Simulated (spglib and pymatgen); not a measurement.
Space group Pm-3m (No. 221); a = 6.395 Å, b = 6.395 Å, c = 6.395 Å, α = 90.00°, β = 90.00°, γ = 90.00°

```
atom  site  symmetry       x       y       z
----  ----  --------  ------  ------  ------
Tb      3d    4/mm.m  0.0000  0.0000  0.5000
Ga      1a      m-3m  0.0000  0.0000  0.0000
Ga      8g       .3m  0.2916  0.2916  0.2916
Os      3c    4/mm.m  0.0000  0.5000  0.5000
```

In the conventional cell, repeated periodically, the Os atom at (0.0000, 0.5000, 0.5000) of the first cell is removed; no atom relaxes.

Problem. Give the symmetry of the changed crystal and its independent sites.

Solution. Tetragonal, point group 4/mmm (order 16, from 48), Pearson symbol tP14. (No energy is implied.) Sites in one of the equivalent settings:

Space group P4/mmm (No. 123); a = b = c = 6.3953 Å, α = β = γ = 90.00°

| atom | site | symmetry | x | y | z |
|---|---|---|---|---|---|
| Tb | 1b | 4/mmm | 0.0000 | 0.0000 | 0.5000 |
| Tb | 2f | mmm. | 0.0000 | 0.5000 | 0.0000 |
| Ga | 1a | 4/mmm | 0.0000 | 0.0000 | 0.0000 |
| Ga | 8r | ..m | 0.2916 | 0.2916 | 0.2916 |
| Os | 2e | mmm. | 0.0000 | 0.5000 | 0.5000 |

Coordinates from mp-18462 of the Materials Project (computed, not measured). Analysis: spglib and pymatgen, 0.01 Å.
